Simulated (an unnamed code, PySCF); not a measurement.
FSi, SMILES [Si]F (connectivity only; charge and spin as stated), neutral, multiplicity 2. Atoms are numbered in the order given.

```xyz
2

Si     0.0000     0.0000    -0.6227
F      0.0000     0.0000     0.9890
```
Charge 0, spin multiplicity 2.

The structure is a stationary point at PBE0-D3(BJ)/def2-TZVPD.

Two levels are set side by side: PBE-D3(BJ)/def2-TZVPD (unnamed code) and PBE0-D3(BJ)/def2-TZVPD (unnamed code). Each level has its own optimised geometry; the coordinates shown are those of the second. Frequencies come from the Hessian of PySCF at each geometry. Differences are taken from unrounded values.

```json
[
 {"quantity": "bond Si1–F2 (Å)", "PBE0-D3(BJ)": "1.612", "PBE-D3(BJ)": "1.634", "PBE-D3(BJ) minus PBE0-D3(BJ)": "0.022"},
 {"quantity": "highest harmonic wavenumber (cm⁻¹)", "PBE0-D3(BJ)": "847", "PBE-D3(BJ)": "800", "PBE-D3(BJ) minus PBE0-D3(BJ)": "-46"},
 {"quantity": "mean harmonic wavenumber (cm⁻¹)", "PBE0-D3(BJ)": "847", "PBE-D3(BJ)": "800", "PBE-D3(BJ) minus PBE0-D3(BJ)": "-46"},
 {"quantity": "zero-point energy (kcal/mol)", "PBE0-D3(BJ)": "1.21", "PBE-D3(BJ)": "1.14", "PBE-D3(BJ) minus PBE0-D3(BJ)": "-0.07"}
]
```
